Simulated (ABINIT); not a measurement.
ABINIT 10.0.3, DFT, PBE, plane waves, JTH v2.0 PBE PAW: RbH, atoms displaced (from the phase in space group 225, mp-24721), 2 atoms. Basis and mesh were picked for this test and aren't claimed converged.

```yaml
cell: 4.25, 4.25, 4.25 Å; 60, 60, 60°
distance_to_the_nearest_atom: 2.96 to 2.96 Å
task: md
ecut: 25 Ha
pawecutdg: 50 Ha
nband: 8
k mesh (ngkpt): 4×4×4
shiftk: 0×0×0
nstep: 100
occopt: 7
tsmear: 0.002 Ha
diemac: 12
prtwf: 0
prtden: 0
paral_kgb: 1
ranks over k-points and spins (np_spkpt): 2
ranks over bands (npband): 1
ranks over FFT planes (npfft): 1
bands a rank in one block (bandpp): 8
ionmov: 12
ntime: 6
dtion: 40
mdtemp: 600×600
tolrff: 0.02
nline: 4 (default)
iscf: 17 (default)
npulayit: 7 (default)
diemix: 0.7 (default)
dielng: 1.07748 (default)
kptopt: 1 (default)
k-points after symmetry: 36
bands: 8
symmetry_operations: 1
```

One run each.

All on 2 ranks. Base settings, kept where nothing else is said: wfoptalg = 114, densfor_pred = 6 (default), extrapwf = 0 (default), rmm_diis = 0 (default), istwfk = set by the k-point (default). The settings tried:
- densfor_pred = 5, extrapwf = 1
- rmm_diis = 1
- densfor_pred = 2
- densfor_pred = 3
- densfor_pred = 5
- densfor_pred = 0
- the base settings
- densfor_pred = 1
- wfoptalg = 111, istwfk = *1

Q: Which settings need the fewest SCF iterations (all steps, the first included), which the most, and do any fail to converge?

A: Fewest SCF iterations (all steps, the first included), with those close behind: the base settings (24); rmm_diis = 1 (24); densfor_pred = 5, extrapwf = 1 (26); densfor_pred = 5 (26). Most among those that reach the base run's result: wfoptalg = 111, istwfk = *1 (102). All converged.

```tsv
setting	SCF iterations (all steps, the first included)	end
the base settings	24	converged
rmm_diis = 1	24	converged
densfor_pred = 5, extrapwf = 1	26	converged
densfor_pred = 5	26	converged
densfor_pred = 2	38	converged
densfor_pred = 1	40	converged
densfor_pred = 3	40	converged
densfor_pred = 0	43	converged
wfoptalg = 111, istwfk = *1	102	converged
```

An iteration's cost differs between solvers, so these counts don't give the time.
